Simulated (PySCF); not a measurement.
Gas-phase reaction: BH₃ + 2 NH ⇌ HBNH + NH₃

Computed with PySCF and rigid-rotor harmonic-oscillator thermochemistry at 1 bar. † marks an energy on the PBE0/def2-TZVP geometry and frequencies; other levels use their own. CCSD(T) freezes the core. 6-31G* has spherical d functions here. Open shells (unrestricted): NH (multiplicity 3); the rest are closed-shell singlets. B3LYP is the form with VWN-RPA correlation. HBNH: computed as isolated molecules; such fragments, hydroxides, amides, oligomers or adducts are transient or little studied in the gas. CCSD(T) isn't extrapolated to the basis-set limit; its ΔH°(298 K) is -749.4 kJ in def2-SVP and -774.6 kJ in def2-TZVPP. The harmonic model lacks anharmonicity and excited electronic states, which grow with temperature; levels with a mode under 35 cm⁻¹ are left out.

ΔH° and ΔS° at 298 K: B3LYP/def2-TZVP† -785 kJ, -148 J/K; CCSD(T)/def2-SVP† -749 kJ, -148 J/K; HF/6-31G* -395 kJ, -151 J/K; PBE0/def2-TZVP -789 kJ, -148 J/K; LDA/def2-TZVP† -995 kJ, -148 J/K.

Task: With the heat capacities included, give log10 K (1 bar) at 800, 1000, 1200, 1600, 2500 K from B3LYP/def2-TZVP†, CCSD(T)/def2-SVP†, HF/6-31G*, PBE0/def2-TZVP, LDA/def2-TZVP†.

Result: 
```json
[
 {"T (K)": "800", "B3LYP/def2-TZVP†": "43.3", "CCSD(T)/def2-SVP†": "41.0", "HF/6-31G*": "17.7", "PBE0/def2-TZVP": "43.6", "LDA/def2-TZVP†": "57.1"},
 {"T (K)": "1000", "B3LYP/def2-TZVP†": "33.1", "CCSD(T)/def2-SVP†": "31.2", "HF/6-31G*": "12.5", "PBE0/def2-TZVP": "33.3", "LDA/def2-TZVP†": "44.0"},
 {"T (K)": "1200", "B3LYP/def2-TZVP†": "26.2", "CCSD(T)/def2-SVP†": "24.7", "HF/6-31G*": "9.0", "PBE0/def2-TZVP": "26.4", "LDA/def2-TZVP†": "35.4"},
 {"T (K)": "1600", "B3LYP/def2-TZVP†": "17.6", "CCSD(T)/def2-SVP†": "16.5", "HF/6-31G*": "4.7", "PBE0/def2-TZVP": "17.8", "LDA/def2-TZVP†": "24.5"},
 {"T (K)": "2500", "B3LYP/def2-TZVP†": "8.4", "CCSD(T)/def2-SVP†": "7.7", "HF/6-31G*": "0.0", "PBE0/def2-TZVP": "8.5", "LDA/def2-TZVP†": "12.8"}
]
```
